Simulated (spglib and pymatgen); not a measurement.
Space group Fm-3m (No. 225); a = b = c = 11.7553 Å, α = β = γ = 90.00°

```csv
atom,site,symmetry,x,y,z
Cs,8c,-43m,0.2500,0.2500,0.2500
Sc,4a,m-3m,0.0000,0.0000,0.0000
Tl,4b,m-3m,0.5000,0.5000,0.5000
Br,24e,4m.m,0.0000,0.0000,0.2269
```

### Question
How many optical modes are there at Γ, of which symmetry, and which show in IR and Raman spectra?

### Answer
Point group m-3m, 10 atoms in the primitive cell, 30 modes. Γ = A1g + Eg + T1g + 2T2g + 5T1u + T2u. Acoustic: T1u. IR active: 4T1u. Raman active: A1g + Eg + 2T2g. Silent: T1g + T2u. (Labels as in phonopy's character tables, standard setting.)

Structure: Materials Project mp-1112493, relaxed with DFT. Analysis: spglib and pymatgen, 0.01 Å.
